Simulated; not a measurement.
**Do energy and pressure agree? Two volumes of BaF₂ (I4mm, 3 atoms in the cell)**

```yaml
crystal:
  lattice:
    - [0.00000, 3.09070, 3.09070]
    - [3.09070, 0.00000, 3.09070]
    - [3.09070, 3.09070, 0.00000]
  atoms:
    - { symbol: Ba, position: [0.00809, 0.00809, 0.99191] }
    - { symbol: F, position: [0.25000, 0.25000, 0.25000] }
    - { symbol: F, position: [0.75000, 0.75000, 0.75000] }
```

Computed with PBE (plane waves, PAW).

Settings: basis.ecutwfc = 1010 eV; kpoints.mp_grid.grid = 7 7 7; hamiltonian.xc = pbe; hamiltonian.pseudopotentials = {kind: paw} (the program's default PAW files); scf.occupations.method = fermi_dirac; scf.occupations.width = 0.01 eV. This cutoff ends a ladder whose last two steps agree within 1 meV/atom.

The second cell is the first with its lattice scaled by 0.98, at the same fractional positions.

The starting cell has typed, rounded lattice constants, without a prior relaxation at this level. Its lattice was rescaled by up to half a per cent. One atom was moved a little off its site on purpose. The program's pressure includes its estimate of the finite-basis (Pulay) stress.

| cell | volume (Å³/atom) | pressure (GPa) | F less the first cell's (meV/atom) |
|---|---|---|---|
| first | 19.6825 | 1.88 | 0.00 |
| second | 18.5250 | 6.24 | ? |

**Question.** Estimate the energy of the second cell from the pressures, and the bulk modulus between the two volumes.

**Answer.** With P = −dF/dV, the trapezoid gives ΔF ≈ −(P₁ + P₂)/2 · ΔV = −(4.060 GPa) · (-1.1575 Å³) = 29.33 meV/atom (1 eV/Å³ = 160.22 GPa). The modulus at fixed fractional positions is B = −ΔP/Δln V = 72 GPa, a mean over the interval; zero pressure lies outside it, so this is not the modulus at equilibrium. P(V) is curved, so the trapezoid lies high by about |ΔV|³·B·(1 + B′)/(12·V̄²) = 0.79 meV/atom for an assumed B′ = 4, which leaves 28.54 meV/atom. The runs gave 28.48 meV/atom, a miss of 0.06 meV/atom. Cases were kept where this miss is small, so the page shows the method and is no test of it.

Left out of this page: 15 runs of the series outside the window shown, repeating another row's setting, or not comparable.

Keys are those of the program.
